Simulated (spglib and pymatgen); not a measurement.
**CeZnGe structure problem**

```yaml
crystal:
  lattice:
    - [4.27720, 0.00000, 0.00000]
    - [-2.13860, 3.70416, 0.00000]
    - [0.00000, 0.00000, 16.79895]
  atoms:
    - { symbol: Ce, position: [0.00000, 0.00000, 0.75000] }
    - { symbol: Ce, position: [0.00000, 0.00000, 0.25000] }
    - { symbol: Ce, position: [0.00000, 0.00000, 0.50000] }
    - { symbol: Ce, position: [0.00000, 0.00000, 0.00000] }
    - { symbol: Zn, position: [0.66667, 0.33333, 0.85682] }
    - { symbol: Zn, position: [0.33333, 0.66667, 0.14318] }
    - { symbol: Zn, position: [0.33333, 0.66667, 0.35682] }
    - { symbol: Zn, position: [0.66667, 0.33333, 0.64318] }
    - { symbol: Ge, position: [0.66667, 0.33333, 0.11669] }
    - { symbol: Ge, position: [0.33333, 0.66667, 0.88331] }
    - { symbol: Ge, position: [0.33333, 0.66667, 0.61669] }
    - { symbol: Ge, position: [0.66667, 0.33333, 0.38331] }
```

Q: Write the same structure as an XYZ file.

A: 
```xyz
12
Lattice="4.2772 0.0000 0.0000 -2.1386 3.7042 0.0000 0.0000 0.0000 16.7990" Properties=species:S:1:pos:R:3 pbc="T T T"
Ce     0.0000     0.0000    12.5992
Ce     0.0000     0.0000     4.1997
Ce     0.0000     0.0000     8.3995
Ce     0.0000     0.0000     0.0000
Zn     2.1386     1.2347    14.3937
Zn     0.0000     2.4694     2.4053
Zn     0.0000     2.4694     5.9942
Zn     2.1386     1.2347    10.8047
Ge     2.1386     1.2347     1.9603
Ge     0.0000     2.4694    14.8387
Ge     0.0000     2.4694    10.3597
Ge     2.1386     1.2347     6.4392
```

Coordinates from mp-19927 of the Materials Project (computed, not measured). By spglib and pymatgen, symprec 0.01 Å.
